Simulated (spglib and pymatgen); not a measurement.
Consider the following.

```cif
data_Ni2P2Zr
_chemical_formula_sum 'Zr1 Ni2 P2'
_space_group_name_H-M_alt 'P 1'
_space_group_IT_number 1
_cell_length_a 5.45336
_cell_length_b 5.45336
_cell_length_c 5.45336
_cell_angle_alpha 140.309
_cell_angle_beta 140.309
_cell_angle_gamma 57.384
loop_
_space_group_symop_operation_xyz
  'x, y, z'
loop_
_atom_site_label
_atom_site_type_symbol
_atom_site_fract_x
_atom_site_fract_y
_atom_site_fract_z
_atom_site_occupancy
Zr1 Zr 0.00000 0.00000 0.00000 1
Ni1 Ni 0.25000 0.75000 0.50000 1
Ni2 Ni 0.75000 0.25000 0.50000 1
P1 P 0.61774 0.61774 0.00000 1
P2 P 0.38226 0.38226 0.00000 1
```

**Question.** What is the symmetry of this crystal? Give space group, standard cell and sites.

**Answer.** Tetragonal, point group 4/mmm, Pearson symbol tI10; the primitive cell holds 5 atoms. Sites, in one of the equivalent choices of origin:

Space group I4/mmm (No. 139); a = b = 3.7026 Å, c = 9.5675 Å, α = β = γ = 90.00°

```tsv
atom	site	symmetry	x	y	z
Zr	2a	4/mmm	0.0000	0.0000	0.0000
Ni	4d	-4m2	0.0000	0.5000	0.2500
P	4e	4mm	0.0000	0.0000	0.3823
```

The structure is the DFT-relaxed one (GGA, GGA+U or r2SCAN) of Materials Project entry mp-10259. By spglib and pymatgen, symprec 0.01 Å.
